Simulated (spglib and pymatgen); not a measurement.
Space group P6/mmm (No. 191); a = 5.451 Å, b = 5.451 Å, c = 3.015 Å, α = 90.00°, β = 90.00°, γ = 120.00°

| atom | site | symmetry | x | y | z |
|---|---|---|---|---|---|
| Tm | 1a | 6/mmm | 0.0000 | 0.0000 | 0.0000 |
| B | 2c | -6m2 | 0.3333 | 0.6667 | 0.0000 |
| Ru | 3g | mmm | 0.5000 | 0.5000 | 0.5000 |

In a 2×2×2 supercell of the conventional cell, repeated periodically, the Tm atom at (0.0000, 0.0000, 0.0000) of the first cell is removed; no atom relaxes.

Give the symmetry of the changed crystal and its independent sites.

Hexagonal, point group 6/mmm (order 24, from 24), Pearson symbol hP47. (No energy is implied.) Sites in one of the equivalent settings:

Space group P6/mmm (No. 191); a = 10.9024 Å, b = 10.9024 Å, c = 6.0292 Å, α = 90.00°, β = 90.00°, γ = 120.00°

| atom | site | symmetry | x | y | z |
|---|---|---|---|---|---|
| Tm | 1b | 6/mmm | 0.0000 | 0.0000 | 0.5000 |
| Tm | 3f | mmm | 0.0000 | 0.5000 | 0.0000 |
| Tm | 3g | mmm | 0.5000 | 0.5000 | 0.5000 |
| B | 6l | mm2 | 0.1667 | 0.3333 | 0.0000 |
| B | 6m | mm2 | 0.1667 | 0.3333 | 0.5000 |
| B | 2c | -6m2 | 0.3333 | 0.6667 | 0.0000 |
| B | 2d | -6m2 | 0.3333 | 0.6667 | 0.5000 |
| Ru | 12n | ..m | 0.2500 | 0.2500 | 0.2500 |
| Ru | 12o | .m. | 0.2500 | 0.5000 | 0.2500 |

The structure is the DFT-relaxed one (GGA, GGA+U or r2SCAN) of Materials Project entry mp-5620. (spglib and pymatgen; tolerance 0.01 Å.)
